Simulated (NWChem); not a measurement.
Molecule: CH$_{4}$F$_{2}$GeO; SMILES [Ge]([F])([F])([OH])[CH3]

```xyz
9

C      0.2069    -1.9073     0.0246
Ge    -0.0114    -0.0096    -0.0006
O     -1.6920     0.4659    -0.0742
F      0.8199     0.7318    -1.3252
F      0.7066     0.7589     1.3739
H     -0.0845    -2.2976     1.0091
H      1.2579    -2.1582    -0.1715
H     -0.4285    -2.3586    -0.7494
H     -1.8237     1.4211    -0.0598
```
Atoms are numbered in this order, from 1.

Computed with NWChem. Structure relaxed at the PBE0/def2-SVP level.

For level TPSS/def2-SVPD:

```yaml
highest occupied level (eV): -8.18
orbital gap (eV): 7.06
dipole (D): 2.06
```

**Question.** What are these values for level TPSS/def2-TZVP?

**Answer.** 
* **highest occupied level (eV)**: -8.00
* **orbital gap (eV)**: 7.24
* **dipole (D)**: 1.90
